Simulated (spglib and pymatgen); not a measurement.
```cif
data_C6H22Cl4N2Sn
_chemical_formula_sum 'Sn1 H22 C6 N2 Cl4'
_space_group_name_H-M_alt 'P-1'
_space_group_IT_number 2
_space_group_name_Hall '-P 1'
_cell_length_a 6.60015
_cell_length_b 7.42270
_cell_length_c 8.48186
_cell_angle_alpha 108.856
_cell_angle_beta 97.501
_cell_angle_gamma 94.205
loop_
_space_group_symop_operation_xyz
  'x, y, z'
  '-x, -y, -z'
loop_
_atom_site_label
_atom_site_type_symbol
_atom_site_symmetry_multiplicity
_atom_site_Wyckoff_symbol
_atom_site_fract_x
_atom_site_fract_y
_atom_site_fract_z
_atom_site_occupancy
Sn1 Sn 1 h 0.50000 0.50000 0.50000 1
H1 H 2 i 0.25340 0.70750 0.21050 1
H2 H 2 i 0.06950 0.17770 0.86170 1
H3 H 2 i 0.06250 0.06280 0.22130 1
H4 H 2 i 0.11440 0.37490 0.53120 1
H5 H 2 i 0.27890 0.45730 0.73320 1
H6 H 2 i 0.29510 0.22530 0.58520 1
H7 H 2 i 0.83110 0.27140 0.07090 1
H8 H 2 i 0.03940 0.92510 0.35880 1
H9 H 2 i 0.44130 0.76110 0.00510 1
H10 H 2 i 0.30800 0.96500 0.01000 1
H11 H 2 i 0.62440 0.06630 0.71730 1
C1 C 2 i 0.05690 0.91890 0.23060 1
C2 C 2 i 0.29610 0.82270 0.02220 1
C3 C 2 i 0.26610 0.37270 0.59960 1
N1 N 2 i 0.25460 0.84200 0.19500 1
Cl1 Cl 2 i 0.25510 0.41070 0.19990 1
Cl2 Cl 2 i 0.64940 0.16570 0.39610 1
```

### Question
Compute the powder pattern for Cu Kα radiation (λ = 1.54184 Å).

### Answer
Simulated powder pattern, Cu Kα, λ = 1.54184 Å (kinematic, ideal powder, no thermal factors, no anomalous dispersion; the 30 strongest lines at most, above 1 %, up to 2θ = 90°):

```
2θ (°)  d (Å)  I/Imax (%)             hkl
------  -----  ----------  --------------
11.17   7.919          89           (001)
12.70   6.971          39           (010)
13.64   6.494          71           (100)
13.81   6.411          50        (0 -1 1)
16.18   5.480         100        (-1 0 1)
19.04   4.662          11           (101)
19.27   4.606          45        (1 1 -1)
19.59   4.531          11           (011)
19.64   4.519          14        (1 -1 1)
19.80   4.484          40           (110)
21.77   4.083          19        (0 -1 2)
21.89   4.061          13        (-1 1 1)
24.19   3.679          23        (0 -2 1)
24.61   3.617          17        (1 1 -2)
27.51   3.242          48        (1 -2 0)
28.25   3.159          56           (102)
30.63   2.919          13        (2 1 -1)
31.44   2.845          15           (201)
31.96   2.800          18        (0 -1 3)
32.17   2.783          16        (-1 2 1)
33.57   2.670          23        (2 1 -2)
35.39   2.537          13        (2 -2 0)
36.48   2.463          13        (1 -1 3)
38.52   2.337          12        (-2 2 1)
38.63   2.331          13           (202)
38.75   2.324          11           (030)
38.87   2.317          12           (103)
39.11   2.303          14        (2 2 -2)
39.55   2.279          14        (1 -3 0)
44.37   2.042          12  (0 -2 4)+(212)
```

The structure is the DFT-relaxed one (GGA, GGA+U or r2SCAN) of Materials Project entry mp-983519. (spglib and pymatgen; tolerance 0.01 Å.)
